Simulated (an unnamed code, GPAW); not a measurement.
# Polarising 1T-HfSeTe monolayer with a field along the normal

The dipole of the cell at several fields, atoms fixed. What does the strongest field give, and what length does the slope stand for?

**Method.** GPAW 26.7.0, plane waves (400 eV), PAW setups, PBE, 9×9 mesh, a dipole layer in the vacuum; geometry relaxed without an applied field with the unnamed code. The cell's area is 12.96 Å², and e/ε0 = 180.95 V Å.

Results, with one row withheld:

```tsv
field (V/Å)	dipole (e Å)
−0.2	−0.0824
−0.1	−0.0423
−0.05	−0.0222
0.05	0.0180
0.1	0.0381
0.2	0.0783
0.3	?
```

**Question.** What is the dipole at 0.3 V/Å?

A: A line through the 6 points has the slope α = 0.402 e Å per V/Å and the intercept p₀ = −0.0021 e Å (r.m.s. residual 2.7e−05). At 0.3 V/Å it gives p = −0.0021 + 0.402 × 0.3 = 0.1185 e Å; the run gives 0.1186 e Å, so the response stays linear to 0.1 % of the induced part. Dividing by ε0 and the area: α/(ε0 A) = 0.402 × 180.95 / 12.96 = 5.61 Å, against 3.34 Å between the outer nuclei.

Caveats: This is the electronic response alone; ions that move would add to it in polar layers. No run was spin-polarised, so magnetic states weren't tested. Spin-orbit coupling is left out, which matters for the heavier atoms here.

Wall times in the study that this comes from, which may hold more runs than are used here (PBE, HfTeSe, 3 atoms), on shared hosts:

| program | run | k-mesh | cutoff | hardware | runs | wall time |
| --- | --- | --- | --- | --- | --- | --- |
| unnamed code | cell relaxation | 9×9×1 | 420 eV | 4 threads of AMD EPYC 9R14 (Zen 4) | 1 | 11 s |

[Logs are printed without paths, hosts, clocks, repeated set-up lines and the standing remarks that a program may print on its own settings, such as how far it seeks lower states.]
